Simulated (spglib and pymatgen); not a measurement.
Rb₆O structure problem

Space group P6₃/m (No. 176); a = b = 8.5216 Å, c = 30.6771 Å, α = β = 90.00°, γ = 120.00°

```json
[
 {"atom": "Rb", "site": "12i", "symmetry": "1", "x": "0.3171", "y": "0.3898", "z": "0.1397"},
 {"atom": "Rb", "site": "6h", "symmetry": "m..", "x": "0.0867", "y": "0.4323", "z": "0.2500"},
 {"atom": "Rb", "site": "2b", "symmetry": "-3..", "x": "0.0000", "y": "0.0000", "z": "0.0000"},
 {"atom": "Rb", "site": "4f", "symmetry": "3..", "x": "0.6667", "y": "0.3333", "z": "0.0164"},
 {"atom": "O", "site": "4f", "symmetry": "3..", "x": "0.3333", "y": "0.6667", "z": "0.1870"}
]
```

Primitive lattice vectors (Å):
```
 8.5216   0.0000   0.0000
-4.2608   7.3799   0.0000
 0.0000   0.0000  30.6771
```

**Question.** Compute the reciprocal basis b1, b2, b3 (a_i·b_j = 2π δ_ij).

**Answer.** rows in 1/Å:
```
0.7373  0.4257  0.0000
0.0000  0.8514  0.0000
0.0000  0.0000  0.2048
```

Zone volume 0.1286 Å⁻³.

**Question.** Reduce the Γ-centred 6×6×2 Monkhorst–Pack mesh by symmetry and time reversal: how many points are left?

**Answer.** 16 of 72.

**Question.** Give a standard band path and its points in this reciprocal basis.

**Answer.** This is not unique; one that fits is the path of Hinuma et al. (seekpath, lattice type hP2): Γ–M, M–K, K–Γ, Γ–A, A–L, L–H, H–A, L–M, H–K.

```
point      k1      k2      k3
-----  ------  ------  ------
Γ      0.0000  0.0000  0.0000
M      0.5000  0.0000  0.0000
K      0.3333  0.3333  0.0000
A      0.0000  0.0000  0.5000
L      0.5000  0.0000  0.5000
H      0.3333  0.3333  0.5000
```

Coordinates from mp-540855 of the Materials Project (computed, not measured). (spglib and pymatgen; tolerance 0.01 Å.)
